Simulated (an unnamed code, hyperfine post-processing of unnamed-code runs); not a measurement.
# Li4CoSn3P4O16: working out a paramagnetic 31P shift

A spin-polarised calculation (DFT, PBEsol+U, plane-wave PAW, default files (PAW set soft_2), collinear spin, scalar-relativistic; the unnamed code) with all Co moments parallel (S = 1.5 each) puts a spin density ρ↑ − ρ↓ of 0.03965 e/Å³, counted along the moments, at one P nucleus (1 Co through links of 124° (1)). Take g = 2, spin-only moments and Θ = 0 K (a pure Curie law); γ/2π of 31P is 17.2515 MHz/T.

**Task.** Find the contact field, the hyperfine constant and the contact shift at 320 K and 290 K, supposing that the crystal is a paramagnet with these local moments at both.

1. A spin density ρ_s carries a moment density μB ρ_s, and the contact field is B_c = (2μ₀/3) μB ρ_s. For 1 e/Å³ that is 7.769 T, so B_c = 0.308 T.

2. With H = A S·I summed over the ions, A = γB_c/(2πS) = 17.2515 × 0.308 / 1.5 = 3.54 MHz.

3. In a field B0 the paramagnet reaches only a fraction of saturation, M/M_sat = g μB (S + 1) B0 / [3 k_B (T − Θ)]. At 320 K this is 3.4985e-03 per tesla, or 1.64 % at 4.7 T.

4. The shift is that fraction of B_c over B0, so B0 drops out: δ = 0.308 × 3.4985e-03 × 10⁶ = 1080 ppm at 320 K.

5. At 290 K it scales by (320 − Θ)/(290 − Θ) = 1.103, to 1190 ppm.

6. The sign says that the spin at the nucleus is parallel to the Co moments, as where half-filled orbitals delocalise onto the site. Over this level and the 2 others of the session's ladder with the same moment and an open gap (any hybrids aside), the field runs from 0.280 to 0.308 T. Orbital and pseudocontact parts are not included.

Wall times in the study that this comes from, which may hold more runs than are used here (unnamed code, Li4CoSn3P4O16, 28 atoms), all on 8 threads of Arm Neoverse V2, shared host:

| run | level | k-mesh | cutoff | wall time |
| --- | --- | --- | --- | --- |
| relaxation of atoms and fields at the nuclei | PBEsol+U, spin-polarised | 5×3×2 | 420 eV | 2.5 min |
| SCF and fields at the nuclei | PBEsol+U, spin-polarised | 5×4×3 | 420 eV | 67 s |
| SCF and fields at the nuclei | r2SCAN+U, spin-polarised | 5×4×3 | 500 eV | 1.8 min |
| SCF and fields at the nuclei | LDA+U, spin-polarised | 5×4×3 | 420 eV | 56 s |
| SCF and fields at the nuclei (altered settings) | PBEsol+U, spin-polarised | 5×4×3 | 420 eV | 1.7 min |

[Hosts, paths, dates, database ids (printed as entryN), source tags and the programs' standing remarks are cut or masked in the printed files.]
